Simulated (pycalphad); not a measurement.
Computed with pycalphad from the COST 507 light-alloy database (1999), at 1 atm. The database dates from 1999; later assessments differ in places, in temperatures and in the compounds included. Amounts are mole fractions of atoms.

### Question
Give the equilibrium state of Li-25.3Al (at.%) at 202 °C.

### Answer
AL4LI9, fraction 0.811, with 30.8 Al at.%; liquid, fraction 0.189, with 1.8 Al at.%.

### Question
Give the equilibrium state of Li-25.3Al (at.%) at 377 °C.

### Answer
liquid, fraction 0.515, with 11.5 Al at.%; AL2LI3, fraction 0.485, with 40.0 Al at.%.

Database names, with the compositions (at.%) that they take in these runs: AL2LI3: Li 60 Al 40; AL4LI9: Li 69 Al 31.
